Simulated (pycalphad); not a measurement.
## Effect of Fe content in Mn-Fe

Computed with pycalphad from the COST 507 light-alloy database (1999), at 1 atm. These are 1990s assessments: newer ones move some temperatures and phases. Amounts are mole fractions of atoms.

Problem. One of these alloys has its liquidus at 1546 K, its solidus at 1537 K, and holds α-Mn 0.95, fcc 0.05 at 900 K. Which?
A) Mn-66.37Fe (wt.%)
B) Mn-33.36Fe (wt.%)
C) Mn-49.91Fe (wt.%)
D) Mn-16.73Fe (wt.%)

Solution. B, Mn-33.36Fe (wt.%). The others: Mn-16.73Fe (wt.%), liquidus 1512, solidus 1510; Mn-49.91Fe (wt.%), liquidus 1598, solidus 1580; Mn-66.37Fe (wt.%), liquidus 1661, solidus 1638
